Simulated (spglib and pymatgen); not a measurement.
An unreduced description of a crystal follows.

```
CELL_PARAMETERS angstrom
      0.00000     4.15857     0.00000
      2.07928    -2.07928     4.87788
      6.23786    -2.07928    -4.87788
ATOMIC_POSITIONS crystal
  Rh 0.56509 0.20773 0.17914
  Rh 0.06509 0.70773 0.67914
  Si 0.44612 0.85083 0.29810
  Si 0.87091 0.62519 0.37332
  Si 0.12091 0.37519 0.12332
  Si 0.62091 0.87519 0.62332
  Si 0.94612 0.35083 0.79810
  Si 0.37091 0.12519 0.87332
  Tb 0.73801 0.72650 0.00621
  Tb 0.23801 0.22650 0.50621
```

Q: Reduce this cell to its standard setting and name the space group.

A: Tetragonal, point group 4mm, Pearson symbol tI10; the primitive cell holds 5 atoms. Sites, in one of the equivalent choices of origin:

Space group I4mm (No. 107); a = b = 4.1586 Å, c = 9.7558 Å, α = β = γ = 90.00°

| atom | site | symmetry | x | y | z |
|---|---|---|---|---|---|
| Tb | 2a | 4mm | 0.0000 | 0.0000 | 0.9984 |
| Si | 2a | 4mm | 0.0000 | 0.0000 | 0.4146 |
| Si | 4b | 2mm. | 0.0000 | 0.5000 | 0.2642 |
| Rh | 2a | 4mm | 0.0000 | 0.0000 | 0.6526 |

Coordinates from mp-1068827 of the Materials Project (computed, not measured). Worked out with spglib and pymatgen to 0.01 Å.
